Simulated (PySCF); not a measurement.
Gas-phase reaction: 2 InBr + O → In₂O + Br₂

Energies from PySCF (xtb for GFN2), thermal terms from the rigid-rotor harmonic-oscillator model, ideal gas at 1 bar. † marks an energy on the PBE0/def2-TZVP geometry and frequencies; other levels use their own. Open shells (unrestricted): O (multiplicity 3); the rest are closed-shell singlets. GFN2 has no spin-polarisation term. Spin-orbit splitting is ignored; it lowers the true energy and changes the entropy of O. In: scalar-relativistic def2 core potential, no spin-orbit coupling. Br: all electrons, no relativistic terms.

| level | ΔH°(298 K), kJ |
|---|---|
| GFN2-xTB | ? |
| PBE/def2-SVP | -211 |
| PBE/def2-TZVP† | -216 |
| r2SCAN/def2-TZVP† | ? |
| ωB97M-V/def2-TZVP† | -174 |

Complete the blanks.


- GFN2-xTB, ΔH°(298 K), kJ: -543
- r2SCAN/def2-TZVP†, ΔH°(298 K), kJ: -173
